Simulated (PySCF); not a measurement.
Gas-phase reaction: GaF3 → GaF + 2 F

Method: PySCF energies plus ideal-gas RRHO corrections (1 bar). † marks an energy on the PBE0/def2-TZVP geometry and frequencies; other levels use their own. CCSD(T) freezes the core. Open shells (unrestricted): F (multiplicity 2); the rest are closed-shell singlets. Spin-orbit splitting is ignored; it lowers the true energy and changes the entropy of F. Ga: all electrons, no relativistic terms. CCSD(T) isn't extrapolated to the basis-set limit.

ωB97X-V/def2-TZVP† gives ΔH°(298 K) = 814 kJ.

What do CCSD(T)/def2-TZVPP†, PBE0/def2-TZVP, r2SCAN/def2-TZVP† give?

CCSD(T)/def2-TZVPP†: 810 kJ; PBE0/def2-TZVP: 787 kJ; r2SCAN/def2-TZVP†: 819 kJ. For scale, ΔH°(298 K) is 814 kJ at this level, 797 kJ at ωB97M-V/def2-TZVP†, and runs from 543 to 970 kJ over the 20 levels computed.
